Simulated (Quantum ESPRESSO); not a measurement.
```yaml
crystal:
  lattice:
    - [2.60557, 1.50432, 4.14244]
    - [-2.60557, 1.50432, 4.14244]
    - [0.00000, -3.00865, 4.14244]
  atoms:
    - { symbol: Li, position: [0.00000, 0.00000, 0.00000] }
    - { symbol: Li, position: [0.50000, 0.50000, 0.50000] }
    - { symbol: Ca, position: [0.25000, 0.25000, 0.25000] }
    - { symbol: Ca, position: [0.75000, 0.75000, 0.75000] }
    - { symbol: H, position: [0.69075, 0.80925, 0.25000] }
    - { symbol: H, position: [0.30925, 0.19075, 0.75000] }
    - { symbol: H, position: [0.25000, 0.69075, 0.80925] }
    - { symbol: H, position: [0.75000, 0.30925, 0.19075] }
    - { symbol: H, position: [0.80925, 0.25000, 0.69075] }
    - { symbol: H, position: [0.19075, 0.75000, 0.30925] }
```
The cell was made here from a computed Materials Project entry: H5 and its equivalents moved by 0.04 Å along (-1.00, 0.00, 0.00), space group kept. The parent is LiCaH3 in R-3c; whether this form has been observed was not checked. Stability against distortions was not tested.

A lattice sum over point charges, one formal value an element (Li +1, Ca +2, H -1), with no Sternheimer factor, costs far less than a self-consistent run. Taken along the main axis of each site's self-consistent tensor, it gives:

```tsv
site	V along that axis, point charges (a.u.)
Ca (atoms 3, 4)	0.006
```

Task: How do the values of a PBE PAW density (pw.x of a modified build of Quantum ESPRESSO, JTH datasets) with the all-electron reconstruction of Petrilli and co-workers compare?

Result: 
```csv
site,"Vzz, PAW (a.u.)",PAW over point charges
Ca,0.101,17
```
  Cores are frozen. Ca had no test against all-electron runs.
